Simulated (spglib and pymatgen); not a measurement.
## Yb5CdCu2 structure problem

Space group I4/mcm (No. 140); a = b = 7.778 Å, c = 14.394 Å, α = β = γ = 90.00°

```
atom  site  symmetry       x       y       z
----  ----  --------  ------  ------  ------
Yb      4c     4/m..  0.0000  0.0000  0.0000
Yb     16l       ..m  0.3330  0.1670  0.1372
Cd      4a       422  0.0000  0.0000  0.2500
Cu      8h      m.2m  0.1179  0.3821  0.0000
```

Task: List the strongest reflections for Ag Kα radiation (λ = 0.560885 Å).

Result: Simulated powder pattern, Ag Kα, λ = 0.560885 Å (kinematic, ideal powder, no thermal factors, no anomalous dispersion; the 30 strongest lines at most, above 1 %, up to 2θ = 30°):

```
2θ (°)  d (Å)  I/Imax (%)          hkl
------  -----  ----------  -----------
9.40    3.421         4.2        (202)
9.52    3.381          32        (211)
10.69   3.011          29        (114)
11.43   2.816         100        (213)
11.71   2.750          18        (220)
12.19   2.641          60        (204)
13.09   2.460          60        (310)
13.43   2.399         7.5        (006)
14.53   2.218          17        (215)
17.25   1.870          16        (411)
17.60   1.833         6.1        (330)
17.93   1.799          13        (008)
18.23   1.770          18        (217)
18.38   1.756          19        (413)
18.56   1.739         9.9        (420)
18.80   1.717         7.3        (316)
18.87   1.711          11        (404)
19.77   1.633          34        (334)
21.47   1.506         6.0        (228)
22.27   1.452          23        (318)
23.04   1.404          15        (514)
23.28   1.390          14        (417)
23.40   1.383          13        (523)
24.27   1.334         7.4        (530)
24.99   1.296         9.2        (600)
25.92   1.250         6.8  (428)+(534)
26.47   1.225          13     (2 1 11)
27.45   1.182         5.8        (527)
27.56   1.178         5.7        (543)
27.89   1.164          12  (624)+(518)
```

Structure: Materials Project mp-1190072, relaxed with DFT. Analysis: spglib and pymatgen, 0.01 Å.
